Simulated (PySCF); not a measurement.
Gas-phase reaction: 2 ZnCH3 + H2 ⇌ 2 Zn + 2 CH4

Energies from PySCF, thermal terms from the rigid-rotor harmonic-oscillator model, ideal gas at 1 bar. † marks an energy on the PBE0/def2-TZVP geometry and frequencies. MP2 and CCSD(T) freeze the core. Open shells (unrestricted): ZnCH3 (multiplicity 2); the rest are closed-shell singlets. Zn: all electrons, no relativistic terms. ZnCH3: computed as isolated molecules; such fragments, hydroxides, amides, oligomers or adducts are transient or little studied in the gas. MP2 isn't extrapolated to the basis-set limit; its ΔH°(298 K) is -283.8 kJ in def2-SVP and -280.5 kJ in def2-TZVPP. CCSD(T) isn't extrapolated to the basis-set limit; its ΔH°(298 K) is -322.8 kJ in def2-SVP and -303.2 kJ in def2-TZVPP. The harmonic model lacks anharmonicity and excited electronic states, which grow with temperature; levels with a mode under 35 cm⁻¹ are left out.

ΔH° and ΔS° at 298 K: CCSD(T)/def2-SVP† -323 kJ, 55 J/K; MP2/def2-TZVPP† -280 kJ, 55 J/K; PBE/def2-TZVP† -294 kJ, 55 J/K.

With the heat capacities included, give log10 K (1 bar) at 600, 1400, 1600, 2000, 2500 K from CCSD(T)/def2-SVP†, MP2/def2-TZVPP†, PBE/def2-TZVP†.


```
T (K)  CCSD(T)/def2-SVP†  MP2/def2-TZVPP†  PBE/def2-TZVP†
-----  -----------------  ---------------  --------------
600                 30.8             27.1            28.2
1400                14.2             12.6            13.1
1600                12.6             11.3            11.7
2000                10.4              9.3             9.7
2500                 8.7              7.8             8.1
```
